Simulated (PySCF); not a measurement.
Gas-phase reaction: 2 CH2 + 4 SiH ⇌ ethylsilane + 3 Si

Energies from PySCF (xtb for GFN2), thermal terms from the rigid-rotor harmonic-oscillator model, ideal gas at 1 bar. † marks an energy on the PBE0/def2-TZVP geometry and frequencies; other levels use their own. 6-31G* has spherical d functions here. Open shells (unrestricted): CH2 (multiplicity 3), SiH (multiplicity 2), Si (multiplicity 3); the rest are closed-shell singlets. GFN2 has no spin-polarisation term. Spin-orbit splitting is ignored; it lowers the true energy and changes the entropy of SiH, Si. B3LYP is the form with VWN-RPA correlation.

| level | ΔH°(298 K), kJ |
|---|---|
| B3LYP/6-31G* | ___ |
| B3LYP/def2-TZVP† | -890 |
| BLYP/def2-TZVP† | -868 |
| GFN2-xTB | ___ |
| HF/def2-TZVP† | -721 |
| PBE/def2-SVP | -952 |
| PBE/def2-TZVP† | -933 |
| PBE0/def2-TZVP | ___ |
| r2SCAN/def2-TZVP† | -914 |
| ωB97X-V/def2-TZVP† | ___ |

What belongs in the gaps?


- B3LYP/6-31G*, ΔH°(298 K), kJ: -923
- GFN2-xTB, ΔH°(298 K), kJ: -1120
- PBE0/def2-TZVP, ΔH°(298 K), kJ: -934
- ωB97X-V/def2-TZVP†, ΔH°(298 K), kJ: -956
